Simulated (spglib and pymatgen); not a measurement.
```cif
data_B4Cr2Mn2
_chemical_formula_sum 'Mn2 Cr2 B4'
_space_group_name_H-M_alt 'Amm2'
_space_group_IT_number 38
_space_group_name_Hall 'A 2 -2'
_cell_length_a 2.93119
_cell_length_b 2.96858
_cell_length_c 7.74829
_cell_angle_alpha 90.000
_cell_angle_beta 90.000
_cell_angle_gamma 90.000
loop_
_space_group_symop_operation_xyz
  'x, y, z'
  '-x, -y, z'
  '-x, y, z'
  'x, -y, z'
  'x, y+1/2, z+1/2'
  '-x, -y+1/2, z+1/2'
  '-x, y+1/2, z+1/2'
  'x, -y+1/2, z+1/2'
loop_
_atom_site_label
_atom_site_type_symbol
_atom_site_symmetry_multiplicity
_atom_site_Wyckoff_symbol
_atom_site_fract_x
_atom_site_fract_y
_atom_site_fract_z
_atom_site_occupancy
Mn1 Mn 2 a 0.00000 0.00000 0.14456 1
Cr1 Cr 2 b 0.50000 0.50000 0.35707 1
B1 B 2 b 0.50000 0.50000 0.06624 1
B2 B 2 a 0.00000 0.00000 0.43213 1
```

Task: Compute the powder pattern for Cu Kα radiation (λ = 1.54184 Å).

Result: Simulated powder pattern, Cu Kα, λ = 1.54184 Å (kinematic, ideal powder, no thermal factors, no anomalous dispersion; the 30 strongest lines at most, above 1 %, up to 2θ = 90°):

| 2θ (°) | I/Imax (%) | hkl |
|---|---|---|
| 22.96 | 3.4 | (002) |
| 32.29 | 44 | (011) |
| 38.51 | 86 | (102) |
| 45.01 | 100 | (111) |
| 46.61 | 57 | (013) |
| 46.90 | 26 | (004) |
| 56.73 | 19 | (113) |
| 56.98 | 11 | (104) |
| 62.58 | 15 | (020) |
| 63.47 | 14 | (200) |
| 73.03 | 7.1 | (211) |
| 73.31 | 2.1 | (006) |
| 75.94 | 19 | (122) |
| 76.60 | 18 | (115) |
| 81.44 | 7.2 | (106) |
| 81.74 | 8.3 | (024) |
| 82.32 | 18 | (213) |
| 82.54 | 8.1 | (204) |
| 89.69 | 5.7 | (124) |

The structure is the DFT-relaxed one (GGA, GGA+U or r2SCAN) of Materials Project entry mp-1221636. Analysis: spglib and pymatgen, 0.01 Å.
